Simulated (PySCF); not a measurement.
Gas-phase reaction: 4 H2Te + C5H8 (cyclic) + C3H8 ⇌ 4 Te(CH3)2

Computed with PySCF and rigid-rotor harmonic-oscillator thermochemistry at 1 bar. † marks an energy on the PBE0/def2-TZVP geometry and frequencies. MP2 freezes the core. All species are closed-shell singlets. B3LYP is the form with VWN-RPA correlation. Te: scalar-relativistic def2 core potential, no spin-orbit coupling. MP2 isn't extrapolated to the basis-set limit.

| level | ΔH°(298 K), kJ |
|---|---|
| B3LYP/def2-TZVP† | -76 |
| MP2/def2-SVP† | ? |
| PBE0/def2-SVP† | -23 |
| r2SCAN/def2-TZVP† | -105 |
| LDA/def2-TZVP† | ? |

Task: Complete the blanks.

Result: 
- MP2/def2-SVP†, ΔH°(298 K), kJ: -1
- LDA/def2-TZVP†, ΔH°(298 K), kJ: -75
